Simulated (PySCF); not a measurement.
Gas-phase reaction: 4 SnHCl₃ = 3 SnCl₄ + SnH₂ + H₂, at 2500 K and a standard pressure of 1 bar. Level: PBE/def2-TZVP†.

Computed with PySCF and rigid-rotor harmonic-oscillator thermochemistry at 1 bar. † marks an energy on the PBE0/def2-TZVP geometry and frequencies. All species are closed-shell singlets. Sn: scalar-relativistic def2 core potential, no spin-orbit coupling. SnHCl₃, SnH₂: computed as isolated molecules; such fragments, hydroxides, amides, oligomers or adducts are transient or little studied in the gas. The harmonic model lacks anharmonicity and excited electronic states, which grow with temperature; levels with a mode under 35 cm⁻¹ are left out. Soft modes under 120 cm⁻¹ make the harmonic entropy rough for SnHCl₃, SnCl₄.

```json
[
 {"species": "SnHCl₃", "E (Ha)": "-1595.10698", "H(2500 K) − E (kJ/mol)": "273.1", "S°(2500 K) (J/mol/K)": "557.6"},
 {"species": "SnCl₄", "E (Ha)": "-2054.58810", "H(2500 K) − E (kJ/mol)": "270.6", "S°(2500 K) (J/mol/K)": "592.7"},
 {"species": "SnH₂", "E (Ha)": "-215.44887", "H(2500 K) − E (kJ/mol)": "149.3", "S°(2500 K) (J/mol/K)": "331.5"},
 {"species": "H₂", "E (Ha)": "-1.16600", "H(2500 K) − E (kJ/mol)": "103.7", "S°(2500 K) (J/mol/K)": "194.8"}
]
```
E: electronic energy; H − E holds the zero-point and thermal terms. 1 Ha = 2625.5 kJ/mol.

**Question.** Work out ΔH°, ΔS°, ΔG° and log10 K from these numbers.

**Answer.** 1. ΔE = 3×(-2054.58810) + 1×(-215.44887) + 1×(-1.16600) − 4×(-1595.10698) = 0.04875 Ha = 128.0 kJ.
2. Δ(H − E) = 3×(270.6) + 1×(149.3) + 1×(103.7) − 4×(273.1) = -27.6 kJ, so ΔH° = 100.4 kJ.
3. ΔS° = 3×(592.7) + 1×(331.5) + 1×(194.8) − 4×(557.6) = 74.0 J/K; the number of gas molecules changes by +1.
4. ΔG° = ΔH° − TΔS° = 100.4 − 2500×(74.0)/1000 = -84.6 kJ.
5. log10 K = −ΔG°/(RT ln 10) = 1.77, with RT ln 10 = 47.86 kJ/mol; at standard pressures the products are favoured.
6. A shift of 10 kJ in ΔE would move log10 K by 0.21 here.
7. Lowering the total pressure from 1 bar to 0.01 bar multiplies the mole-fraction quotient K_x = K (p/p°)^(−Δn) by 10^2, which pushes the balance towards the products.
For scale, ΔH°(298 K) is 118 kJ at this level, 127 kJ at ωB97M-V/def2-TZVP†, and runs from 3 to 156 kJ over the 18 levels computed.
